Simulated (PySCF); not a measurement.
Gas-phase reaction: HCN + 4 C₃H₅ (allyl) ⇌ CH₃NH₂ + 4 C₃H₄ (cyclic)

Computed with PySCF and rigid-rotor harmonic-oscillator thermochemistry at 1 bar. † marks an energy on the PBE0/def2-TZVP geometry and frequencies; other levels use their own. MP2 freezes the core. 6-31G* has spherical d functions here. Open shells (unrestricted): C₃H₅ (allyl) (multiplicity 2); the rest are closed-shell singlets. B3LYP is the form with VWN-RPA correlation. MP2 isn't extrapolated to the basis-set limit. Warning, spin contamination: C₃H₅ (allyl) (MP2/def2-TZVPP†).

```
level              ΔH°(298 K), kJ
-----------------  --------------
B3LYP/6-31G*           (withheld)
B3LYP/def2-TZVP†              377
BLYP/def2-TZVP†        (withheld)
MP2/def2-TZVPP†        (withheld)
PBE0/def2-QZVP†               302
PBE0/def2-TZVP         (withheld)
r2SCAN/def2-TZVP†             390
LDA/def2-TZVP†                186
```

**Question.** Fill in the missing entries.

**Answer.** 
- B3LYP/6-31G*, ΔH°(298 K), kJ: 366
- BLYP/def2-TZVP†, ΔH°(298 K), kJ: 387
- MP2/def2-TZVPP†, ΔH°(298 K), kJ: 175
- PBE0/def2-TZVP, ΔH°(298 K), kJ: 306
